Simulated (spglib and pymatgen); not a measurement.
Space group P6₃/mmc (No. 194); a = b = 4.9639 Å, c = 14.0712 Å, α = β = 90.00°, γ = 120.00°

```tsv
atom	site	symmetry	x	y	z
Lu	4f	3m.	0.6667	0.3333	0.0327
Lu	2d	-6m2	0.6667	0.3333	0.2500
Ni	2a	-3m.	0.0000	0.0000	0.0000
Ni	12k	.m.	0.1657	0.3315	0.1475
B	2c	-6m2	0.3333	0.6667	0.2500
B	2b	-6m2	0.0000	0.0000	0.2500
```

Task: Which lines does a powder of this crystal give with Cu Kα radiation (λ = 1.54184 Å)?

Result: Simulated powder pattern, Cu Kα, λ = 1.54184 Å (kinematic, ideal powder, no thermal factors, no anomalous dispersion; the 30 strongest lines at most, above 1 %, up to 2θ = 90°):

```tsv
2θ (°)	I/Imax (%)	hkl
12.58	5.2	(0002)
20.66	13	(1 0 -1 0)
21.62	20	(1 0 -1 1)
25.32	4.7	(0004)
32.90	21	(1 0 -1 4)
36.19	50	(1 1 -2 0)
38.22	100	(1 0 -1 5)
38.38	4.8	(0006)
38.46	20	(1 1 -2 2)
42.04	22	(2 0 -2 0)
42.55	63	(2 0 -2 1)
43.98	4.9	(1 0 -1 6)
44.68	88	(1 1 -2 4)
46.47	4.7	(2 0 -2 3)
50.09	3.2	(1 0 -1 7)
51.99	3.9	(0008)
57.06	3.5	(2 1 -3 1)
63.02	6.5	(2 1 -3 4)
63.29	11	(1 0 -1 9)
63.35	4.2	(2 0 -2 7)
65.09	9.3	(3 0 -3 0)
66.44	46	(2 1 -3 5)+(0 0 0 10)
66.60	3.9	(3 0 -3 2)
71.03	22	(3 0 -3 4)
75.14	27	(2 0 -2 9)
76.81	23	(2 2 -4 0)
81.81	6.8	(2 0 -2 10)
86.11	3.0	(3 1 -4 4)
86.36	9.5	(2 1 -3 9)
89.21	18	(3 1 -4 5)
```

Structure: Materials Project mp-865190, relaxed with DFT. Analysis: spglib and pymatgen, 0.01 Å.
